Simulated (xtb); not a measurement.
Si(F)2(Br)(Me) (CH3BrF2Si), SMILES Br[Si](F)(F)C. All values are semi-empirical tight-binding results from xtb (GFN2-xTB unless named), good for trends rather than for accurate numbers. Coordinates come from a GFN2-xTB optimisation.

Optimised geometry:

Bonds (Å): C1–Si2 1.873, C1–H6 1.087, C1–H7 1.087, C1–H8 1.087, Si2–F3 1.592, Si2–F4 1.592, Si2–Br5 2.179. Angles (°): Si2–C1–H6 111.4, Si2–C1–H7 111.4, Si2–C1–H8 110.7, H6–C1–H7 107.6, H6–C1–H8 107.8, H7–C1–H8 107.8, C1–Si2–F3 112.7, C1–Si2–F4 112.7, C1–Si2–Br5 114.5, F3–Si2–F4 102.1, F3–Si2–Br5 106.9, F4–Si2–Br5 106.9.

**Question.** Estimate the properties. (An estimate is asked for; the answer gives what the named calculation found.)

**Answer.** 
| Item | Result |
|---|---|
| point group as xtb finds it | Cs |
| orbital gap | 6.95 eV |
| zero-point energy | 27.3 kcal/mol |
| G − E(el) at 298.15 K (modified RRHO) | 6.6 kcal/mol |
| static polarisability (D4 model) | 70.6 bohr³ |
| solvation energy, GFN2-xTB/ALPB(water) | -0.3 kcal/mol |
| solvation energy, GFN2-xTB/ALPB(ch2cl2) | -3.0 kcal/mol |

**Question.** Give the atomic charges and the Wiberg bond orders between heavy atoms. (The exact figures need the calculation; the answer reports its results.)

**Answer.** charges (e) C1 -0.19, Si2 0.66, F3 -0.25, F4 -0.25, Br5 -0.13, H6 0.06, H7 0.06, H8 0.06. Bond orders C1–Si2 0.90, Si2–F3 1.10, Si2–F4 1.10, Si2–Br5 1.13.
